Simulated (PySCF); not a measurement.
Gas-phase reaction: 3 H2SiO + 2 H2O2 = Si2O(OH)6 + SiH4

Energies from PySCF, thermal terms from the rigid-rotor harmonic-oscillator model, ideal gas at 1 bar. † marks an energy on the PBE0/def2-TZVP geometry and frequencies; other levels use their own. MP2 freezes the core. 6-31G* has spherical d functions here. All species are closed-shell singlets. B3LYP is the form with VWN-RPA correlation. H2SiO, Si2O(OH)6: computed as isolated molecules; such fragments, hydroxides, amides, oligomers or adducts are transient or little studied in the gas. MP2 isn't extrapolated to the basis-set limit.

B3LYP/def2-TZVP† gives ΔH°(298 K) = -1760 kJ.

**Question.** What do MP2/def2-SVP†, B3LYP/6-31G*, MP2/def2-TZVPP† give?

**Answer.** MP2/def2-SVP†: -1820 kJ; B3LYP/6-31G*: -1702 kJ; MP2/def2-TZVPP†: -1887 kJ. For scale, ΔH°(298 K) is -1760 kJ at this level, -1860 kJ at ωB97M-V/def2-TZVP†, and runs from -1967 to -1103 kJ over the 18 levels computed.
